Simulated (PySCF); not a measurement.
Gas-phase reaction: 4 GaH3 + O2 + 2 N2 ⇌ 4 GaNH2 + 2 H2O

Method: PySCF energies (xtb for GFN2) plus ideal-gas RRHO corrections (1 bar). † marks an energy on the PBE0/def2-TZVP geometry and frequencies; other levels use their own. 6-31G* has spherical d functions here. Open shells (unrestricted): O2 (multiplicity 3); the rest are closed-shell singlets. GFN2 has no spin-polarisation term. B3LYP is the form with VWN-RPA correlation. Ga: all electrons, no relativistic terms. GaH3, GaNH2: computed as isolated molecules; such fragments, hydroxides, amides, oligomers or adducts are transient or little studied in the gas. The harmonic model lacks anharmonicity and excited electronic states, which grow with temperature; levels with a mode under 35 cm⁻¹ are left out.

```csv
level,"ΔE electronic, kJ","ΔH°(298 K), kJ","ΔS°(298 K), J/K","ΔG°(1400 K), kJ"
B3LYP/6-31G*,-649,-529,-76,-410
BLYP/def2-TZVP†,-746,-626,-79,-506
GFN2-xTB,-1515,-1384,-83,-1245
HF/def2-TZVP†,-524,-405,-79,-285
M06-2X/def2-TZVP†,-807,-688,-79,-568
PBE0/def2-TZVP,-749,-630,-79,-510
```
ΔH° is lowest at GFN2-xTB and highest at HF/def2-TZVP†. No reference value is set beside these.
